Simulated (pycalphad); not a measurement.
**Effect of Al content in Mg-Al-Cu**

Computed with pycalphad from the COST 507 light-alloy database (1999), at 1 atm. The data set is of 1999 and partly superseded. Amounts are mole fractions of atoms. Diffusion is slow at the low end, where real alloys seldom reach equilibrium.

```
alloy                    liquidus (K)  first solid  solidus (K)                      phases at 350 K
-----------------------  ------------  -----------  -----------  -----------------------------------
Mg-2.55Al-0.31Cu (at.%)           906          hcp          791  hcp 0.96, TAU 0.03, ALMG_GAMMA 0.01
Mg-3.4Al-0.31Cu (at.%)              ?          hcp            ?                                    ?
Mg-5.1Al-0.31Cu (at.%)            892          hcp          759  hcp 0.90, ALMG_GAMMA 0.07, TAU 0.03
Mg-13.6Al-0.31Cu (at.%)           842          hcp          698  hcp 0.69, ALMG_GAMMA 0.28, TAU 0.03
```

Q: Fill in the missing entries.

A: 
- Mg-3.4Al-0.31Cu (at.%), liquidus (K): 901
- Mg-3.4Al-0.31Cu (at.%), solidus (K): 780
- Mg-3.4Al-0.31Cu (at.%), phases at 350 K: hcp 0.94, TAU 0.03, ALMG_GAMMA 0.03

Database names, with the compositions (at.%) that they take in these runs: TAU: Al 48-50 Mg 40-43 Cu 9-12; ALMG_GAMMA: Mg 59 Al 40.
